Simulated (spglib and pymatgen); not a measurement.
```cif
data_Bi2Rh2
_chemical_formula_sum 'Bi2 Rh2'
_space_group_name_H-M_alt 'P63/mmc'
_space_group_IT_number 194
_space_group_name_Hall '-P 6c 2c'
_cell_length_a 4.13417
_cell_length_b 4.13417
_cell_length_c 5.68695
_cell_angle_alpha 90.000
_cell_angle_beta 90.000
_cell_angle_gamma 120.000
loop_
_atom_site_label
_atom_site_type_symbol
_atom_site_symmetry_multiplicity
_atom_site_Wyckoff_symbol
_atom_site_fract_x
_atom_site_fract_y
_atom_site_fract_z
_atom_site_occupancy
Bi1 Bi 2 c 0.33333 0.66667 0.25000 1
Rh1 Rh 2 a 0.00000 0.00000 0.00000 1
```

Question: What layers does a cut along (110) meet, and what is the surface unit cell?

Answer: Surface mesh 5.687 Å × 7.161 Å, angle 90.0°, area 40.72 Å². The stacking repeats (up to a lateral shift) every 2.067 Å. Layers (atoms within 0.1 Å grouped), per mesh:

```tsv
layer	height (Å)	atoms	gap to next (Å)
1	0.00	Rh2 Bi2	2.07
```

Coordinates from mp-1064554 of the Materials Project (computed, not measured). Analysis: spglib and pymatgen, 0.01 Å.
